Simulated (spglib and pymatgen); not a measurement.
VSeO₄: one structure

```cif
data_O16Se4V4
_chemical_formula_sum 'V4 Se4 O16'
_space_group_name_H-M_alt 'P21/c'
_space_group_IT_number 14
_space_group_name_Hall '-P 2ybc'
_cell_length_a 3.90758
_cell_length_b 9.82800
_cell_length_c 8.05751
_cell_angle_alpha 90.000
_cell_angle_beta 99.039
_cell_angle_gamma 90.000
loop_
_space_group_symop_operation_xyz
  'x, y, z'
  '-x, -y, -z'
  '-x, y+1/2, -z+1/2'
  'x, -y+1/2, z+1/2'
loop_
_atom_site_label
_atom_site_type_symbol
_atom_site_symmetry_multiplicity
_atom_site_Wyckoff_symbol
_atom_site_fract_x
_atom_site_fract_y
_atom_site_fract_z
_atom_site_occupancy
V1 V 4 e 0.02043 0.00391 0.30444 1
Se1 Se 4 e 0.19209 0.79050 0.03252 1
O1 O 4 e 0.01757 0.37075 0.00322 1
O2 O 4 e 0.12801 0.66547 0.32569 1
O3 O 4 e 0.56090 0.49324 0.19552 1
O4 O 4 e 0.11687 0.38577 0.39647 1
```

**Question.** List the strongest reflections for Cu Kα radiation (λ = 1.54184 Å).

**Answer.** Simulated powder pattern, Cu Kα, λ = 1.54184 Å (kinematic, ideal powder, no thermal factors, no anomalous dispersion; the 30 strongest lines at most, above 1 %, up to 2θ = 90°):

| 2θ (°) | d (Å) | I/Imax (%) | hkl |
|---|---|---|---|
| 22.34 | 3.979 | 7.7 | (002) |
| 23.05 | 3.859 | 80 | (100) |
| 24.13 | 3.688 | 11 | (012) |
| 24.79 | 3.592 | 65 | (110) |
| 28.87 | 3.092 | 100 | (022) |
| 29.49 | 3.029 | 47 | (031) |
| 30.19 | 2.960 | 8.8 | (-1 2 1) |
| 31.01 | 2.884 | 13 | (-1 1 2) |
| 34.90 | 2.571 | 28 | (-1 2 2) |
| 35.04 | 2.561 | 11 | (013) |
| 35.96 | 2.497 | 18 | (130) |
| 36.05 | 2.491 | 20 | (112) |
| 36.57 | 2.457 | 9.4 | (040) |
| 38.88 | 2.317 | 6.9 | (131) |
| 40.65 | 2.219 | 10 | (-1 3 2) |
| 44.22 | 2.048 | 11 | (-1 4 1) |
| 46.18 | 1.966 | 11 | (141) |
| 46.58 | 1.950 | 11 | (014) |
| 48.05 | 1.893 | 14 | (-1 0 4)+(210) |
| 49.13 | 1.854 | 7.3 | (-2 0 2) |
| 50.84 | 1.796 | 19 | (220) |
| 52.84 | 1.733 | 6.7 | (133) |
| 56.02 | 1.642 | 7.6 | (114) |
| 56.15 | 1.638 | 6.4 | (202)+(060) |
| 58.44 | 1.579 | 15 | (053) |
| 61.31 | 1.512 | 9.5 | (-1 5 3) |
| 61.93 | 1.498 | 6.6 | (-1 6 1) |
| 67.78 | 1.383 | 6.7 | (071) |
| 68.89 | 1.363 | 7.5 | (242) |
| 70.85 | 1.330 | 6.6 | (233) |

Coordinates from mp-28619 of the Materials Project (computed, not measured). (spglib and pymatgen; tolerance 0.01 Å.)
